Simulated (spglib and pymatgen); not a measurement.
Space group Pm-3m (No. 221); a = 3.915 Å, b = 3.915 Å, c = 3.915 Å, α = 90.00°, β = 90.00°, γ = 90.00°

```tsv
atom	site	symmetry	x	y	z
Ta	1a	m-3m	0.0000	0.0000	0.0000
Os	3c	4/mm.m	0.0000	0.5000	0.5000
```

### Question
Generate every atomic position in the conventional cell.

### Answer
4 atoms, in fractional coordinates:

```csv
atom,x,y,z
Ta,0.0000,0.0000,0.0000
Os,0.0000,0.5000,0.5000
Os,0.5000,0.0000,0.5000
Os,0.5000,0.5000,0.0000
```

The structure is the DFT-relaxed one (GGA, GGA+U or r2SCAN) of Materials Project entry mp-1187243. Worked out with spglib and pymatgen to 0.01 Å.
